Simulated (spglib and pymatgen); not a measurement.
# Pr₂SiRh₃: one structure

```cif
data_Pr6Rh9Si3
_chemical_formula_sum 'Pr6 Si3 Rh9'
_space_group_name_H-M_alt 'R-3m :H'
_space_group_IT_number 166
_space_group_name_Hall '-R 3 2"'
_cell_length_a 5.67423
_cell_length_b 5.67423
_cell_length_c 11.84079
_cell_angle_alpha 90.000
_cell_angle_beta 90.000
_cell_angle_gamma 120.000
loop_
_atom_site_label
_atom_site_type_symbol
_atom_site_symmetry_multiplicity
_atom_site_Wyckoff_symbol
_atom_site_fract_x
_atom_site_fract_y
_atom_site_fract_z
_atom_site_occupancy
Pr1 Pr 6 c 0.00000 0.00000 0.37072 1
Si1 Si 3 a 0.00000 0.00000 0.00000 1
Rh1 Rh 9 d 0.50000 0.50000 0.50000 1
```

Problem. List the strongest reflections for neutron radiation (λ = 1.5401 Å).

Solution. Simulated powder pattern, neutron, λ = 1.5401 Å (kinematic, ideal powder, no thermal factors, coherent scattering alone; the 30 strongest lines at most, above 1 %, up to 2θ = 90°):

```tsv
2θ (°)	I/Imax (%)	hkl
19.54	8.9	(1 0 -1 1)
22.50	6.9	(0003)
31.50	14	(1 1 -2 0)
35.36	24	(1 0 -1 4)
37.34	73	(0 2 -2 1)
39.06	100	(1 1 -2 3)
39.67	76	(2 0 -2 2)
42.32	36	(0 1 -1 5)
45.93	23	(0006)
48.07	19	(0 2 -2 4)
53.70	6.3	(2 0 -2 5)
56.08	5.2	(3 0 -3 0)
58.61	20	(2 1 -3 4)
61.19	47	(3 0 -3 3)+(0 3 -3 3)
63.59	37	(1 2 -3 5)
65.75	70	(2 2 -4 0)
65.82	3.8	(0 1 -1 8)
67.10	32	(0 2 -2 7)
70.46	5.7	(2 2 -4 3)
71.65	7.3	(0009)
74.80	59	(2 0 -2 8)
76.93	14	(1 3 -4 4)
78.13	23	(4 0 -4 1)
79.61	26	(0 4 -4 2)
80.36	3.2	(1 1 -2 9)
81.37	27	(3 1 -4 5)
83.40	5.7	(1 2 -3 8)
83.91	59	(2 2 -4 6)
85.48	8.7	(4 0 -4 4)
89.84	3.3	(0 4 -4 5)
```

The structure is the DFT-relaxed one (GGA, GGA+U or r2SCAN) of Materials Project entry mp-1072391. Analysis: spglib and pymatgen, 0.01 Å.
